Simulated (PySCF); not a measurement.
BCl2H3O2Si, SMILES OB([SiH](Cl)Cl)O.

The structure is a stationary point at B3LYP-D3(BJ)/def2-SVP. This is a generated structure with no PubChem entry under its InChIKey; it may be hypothetical. Other conformers were not sampled.

These are TDA-PBE/def2-SVPD in PySCF values and carry that method's errors.

Vertical excitations. The molecule is in vacuum.

Computed lowest excited states:
```csv
state,energy (eV),λ (nm),f,main pairs
S1,5.46,227,0.014,HOMO→LUMO 95 %
S2,6.04,205,0.011,HOMO−1→LUMO 94 %
S3,6.14,202,0.013,HOMO→LUMO+1 94 %
S4,6.26,198,0.003,"HOMO−3→LUMO 71 %, HOMO−2→LUMO 25 %"
S5,6.38,194,0.013,"HOMO−2→LUMO 60 %, HOMO−3→LUMO 26 %"
S6,6.44,192,0.035,HOMO→LUMO+2 98 %
S7,6.94,179,0.006,"HOMO−4→LUMO 41 %, HOMO−1→LUMO+1 19 %, HOMO→LUMO+3 18 %"
S8,6.99,177,0.014,"HOMO−5→LUMO 46 %, HOMO−4→LUMO 23 %, HOMO→LUMO+3 19 %"
S9,7.02,177,0.035,"HOMO−1→LUMO+1 63 %, HOMO−5→LUMO 13 %"
S10,7.13,174,0.011,"HOMO−3→LUMO+1 44 %, HOMO−2→LUMO+1 32 %, HOMO→LUMO+3 10 %"
T1,4.75,261,0,HOMO→LUMO 98 %
T2,5.76,215,0,HOMO→LUMO+1 96 %
T3,5.80,214,0,HOMO−1→LUMO 96 %
T4,6.00,207,0,"HOMO−2→LUMO 75 %, HOMO−4→LUMO 13 %"
```
Triplets are in the Tamm–Dancoff approximation.
